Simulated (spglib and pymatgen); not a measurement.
```cif
data_Cd8Sc16Se32
_chemical_formula_sum 'Sc16 Cd8 Se32'
_space_group_name_H-M_alt 'Fd-3m :1'
_space_group_IT_number 227
_space_group_name_Hall 'F 4d 2 3 -1d'
_cell_length_a 11.29085
_cell_length_b 11.29085
_cell_length_c 11.29085
_cell_angle_alpha 90.000
_cell_angle_beta 90.000
_cell_angle_gamma 90.000
loop_
_atom_site_label
_atom_site_type_symbol
_atom_site_symmetry_multiplicity
_atom_site_Wyckoff_symbol
_atom_site_fract_x
_atom_site_fract_y
_atom_site_fract_z
_atom_site_occupancy
Sc1 Sc 16 d 0.62500 0.62500 0.62500 1
Cd1 Cd 8 a 0.00000 0.00000 0.00000 1
Se1 Se 32 e 0.38479 0.38479 0.38479 1
```

### Question
How many optical modes are there at Γ, of which symmetry, and which show in IR and Raman spectra?

### Answer
Point group m-3m, 14 atoms in the primitive cell, 42 modes. Γ = A1g + Eg + T1g + 3T2g + 2A2u + 2Eu + 5T1u + 2T2u. Acoustic: T1u. IR active: 4T1u. Raman active: A1g + Eg + 3T2g. Silent: T1g + 2A2u + 2Eu + 2T2u. (Labels as in phonopy's character tables, standard setting.)

Coordinates from mp-1104166 of the Materials Project (computed, not measured). (spglib and pymatgen; tolerance 0.01 Å.)
